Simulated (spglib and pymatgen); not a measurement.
Cu3AsS4 in Pmn2₁

Space group Pmn2₁ (No. 31); a = 7.3648 Å, b = 6.3979 Å, c = 6.1210 Å, α = β = γ = 90.00°

```tsv
atom	site	symmetry	x	y	z
Cu	2a	m..	0.0000	0.1604	0.4960
Cu	4b	1	0.2500	0.6706	0.4925
As	2a	m..	0.5000	0.1697	0.4985
S	4b	1	0.2489	0.6631	0.1222
S	2a	m..	0.0000	0.1581	0.1240
S	2a	m..	0.5000	0.1724	0.1321
```

### Question
Do the factor-group analysis of the Γ-point phonons.

### Answer
Point group mm2, 16 atoms in the primitive cell, 48 modes. Γ = 14A1 + 10A2 + 10B1 + 14B2. Acoustic: A1 + B1 + B2. IR active: 13A1 + 9B1 + 13B2. Raman active: 13A1 + 10A2 + 9B1 + 13B2. Silent: none. (Labels as in phonopy's character tables, standard setting.)

### Question
State what symmetry allows for the dielectric, piezoelectric and elastic tensors.

### Answer
- Point group: mm2
- Centre of inversion: no
- Chiral (Sohncke) group: no
- Spontaneous polarisation: allowed, components z
- Dielectric tensor: 3 independent; non-zero ε11, ε22, ε33
- Piezoelectric tensor: 5 independent; non-zero d15, d24, d31, d32, d33
- Elastic tensor: 9 independent; non-zero C11, C12, C13, C22, C23, C33, C44, C55, C66

(Cartesian frame: a along x, b in the xy plane; Voigt indices.)

Coordinates from mp-3345 of the Materials Project (computed, not measured). By spglib and pymatgen, symprec 0.01 Å.
